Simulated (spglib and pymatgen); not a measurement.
# Sm(Sn₂Rh)₂ in Pnma

Space group Pnma (No. 62); a = 18.5896 Å, b = 4.5156 Å, c = 7.2379 Å, α = 90.00°, β = 90.00°, γ = 90.00°

```csv
atom,site,symmetry,x,y,z
Sm,4c,.m.,0.1424,0.7500,0.0013
Sn,4c,.m.,0.1819,0.2500,0.3019
Sn,4c,.m.,0.1941,0.2500,0.7230
Sn,4c,.m.,0.0319,0.2500,0.8658
Sn,4c,.m.,0.0678,0.7500,0.4829
Rh,4c,.m.,0.0353,0.2500,0.2490
Rh,4c,.m.,0.2858,0.2500,0.0185
```

List all atoms of the conventional cell.

28 atoms, in fractional coordinates:

```tsv
atom	x	y	z
Sm	0.1424	0.7500	0.0013
Sm	0.3576	0.2500	0.5013
Sm	0.6424	0.7500	0.4987
Sm	0.8576	0.2500	0.9987
Sn	0.1819	0.2500	0.3019
Sn	0.3181	0.7500	0.8019
Sn	0.6819	0.2500	0.1981
Sn	0.8181	0.7500	0.6981
Sn	0.1941	0.2500	0.7230
Sn	0.3059	0.7500	0.2230
Sn	0.6941	0.2500	0.7770
Sn	0.8059	0.7500	0.2770
Sn	0.0319	0.2500	0.8658
Sn	0.4681	0.7500	0.3658
Sn	0.5319	0.2500	0.6342
Sn	0.9681	0.7500	0.1342
Sn	0.0678	0.7500	0.4829
Sn	0.4322	0.2500	0.9829
Sn	0.5678	0.7500	0.0171
Sn	0.9322	0.2500	0.5171
Rh	0.0353	0.2500	0.2490
Rh	0.4647	0.7500	0.7490
Rh	0.5353	0.2500	0.2510
Rh	0.9647	0.7500	0.7510
Rh	0.2142	0.7500	0.5185
Rh	0.2858	0.2500	0.0185
Rh	0.7142	0.7500	0.9815
Rh	0.7858	0.2500	0.4815
```

The structure is the DFT-relaxed one (GGA, GGA+U or r2SCAN) of Materials Project entry mp-1194122. By spglib and pymatgen, symprec 0.01 Å.
